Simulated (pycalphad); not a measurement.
Computed with pycalphad from the COST 507 light-alloy database (1999), at 1 atm. The database dates from 1999; later assessments differ in places, in temperatures and in the compounds included.

**Zn-86.5Sn (at.%): equilibrium cooling sequence**

```
T (°C)       phases above         phases below
------  -----------------  -------------------
198.7              liquid    hcp (Zn) + liquid
198.6   hcp (Zn) + liquid  bct (Sn) + hcp (Zn)
```

Changes were sought between steps of 25 K, so a narrower field can be missed.
